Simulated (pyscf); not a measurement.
Structures and frequencies: ωB97X-D3(BJ)/def2-SVP in PySCF.

Question: For H₃Sn–SnH₃ + hydrogen bromide (HBr) → Br–SnH₃ + SnH₄, a four-centre exchange (singlet surface; Sn–Sn, Br–H broken, Br–Sn, H–Sn formed), PBE/def2-TZVP gives ΔE‡ = 28.8 kcal/mol and ΔE = -8.5 kcal/mol (zero: the separated reactants). In which direction and how far do B3LYP-D3(BJ)/def2-TZVP, PBE0-D3(BJ)/def2-TZVP, ωB97M-D3(BJ)/def2-TZVP move these?

Answer: B3LYP-D3(BJ): ΔE‡ = 31.4 kcal/mol, ΔE = -9.7 kcal/mol; PBE0-D3(BJ): ΔE‡ = 30.5 kcal/mol, ΔE = -8.9 kcal/mol; ωB97M-D3(BJ): ΔE‡ = 36.7 kcal/mol, ΔE = -10.3 kcal/mol. PBE's barrier lies under all of them, by 1.7 to 7.8 kcal/mol. Its reaction energy lies over all of them, by 0.4 to 1.7 kcal/mol. At the saddle there is also a short H–Sn contact that neither side keeps. The same reactants have a lower exit, to Br–SnH₂–SnH₃ + H₂ (barrier +28.6 kcal/mol at ωB97M-D3(BJ)/def2-TZVP, against +36.7 kcal/mol here). This is the saddle that the search found; another between the same sides may lie lower. Elements up to Kr have no core potential and no relativistic terms here. Elements past Kr carry the def2 core potentials, without spin-orbit coupling.
